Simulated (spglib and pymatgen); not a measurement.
Simulated powder pattern, Cu Kα, λ = 1.54184 Å (kinematic, ideal powder, no thermal factors, no anomalous dispersion; the 14 strongest lines at most, above 1 %, up to 2θ = 90°):

```csv
2θ (°),I/Imax (%)
10.55,52
12.97,60
14.34,64
16.17,100
17.30,27
19.83,26
20.27,75
21.22,63
24.41,48
26.10,30
30.16,46
32.54,44
33.06,29
37.20,25
```

Q: To which candidate does the pattern belong?
(A) Tb5Se2Cl3O10, C2/m (No. 12), a = 12.2824 Å, b = 5.5099 Å, c = 9.9077 Å, α = γ = 90.00°, β = 90.99°
(B) HoSeClO3, Pnma (No. 62), a = 7.2797 Å, b = 6.9893 Å, c = 8.8556 Å, α = β = γ = 90.00°
(C) Co3Se4(ClO5)2, C2/m (No. 12), a = 7.5174 Å, b = 14.0631 Å, c = 5.9396 Å, α = γ = 90.00°, β = 108.19°
(D) SnSe2(Cl4O)2, C2/c (No. 15), a = 9.7312 Å, b = 9.6256 Å, c = 16.8481 Å, α = γ = 90.00°, β = 95.58°

A: D, SnSe2(Cl4O)2, C2/c (No. 15), a = 9.7312 Å, b = 9.6256 Å, c = 16.8481 Å, α = γ = 90.00°, β = 95.58°

Other candidates: Tb5Se2Cl3O10, DFT-relaxed, Materials Project mp-555909; Co3Se4(ClO5)2, DFT-relaxed, Materials Project mp-1105151; HoSeClO3, DFT-relaxed, Materials Project mp-23587.

Structure: Materials Project mp-560193, relaxed with DFT. Analysis: spglib and pymatgen, 0.01 Å.
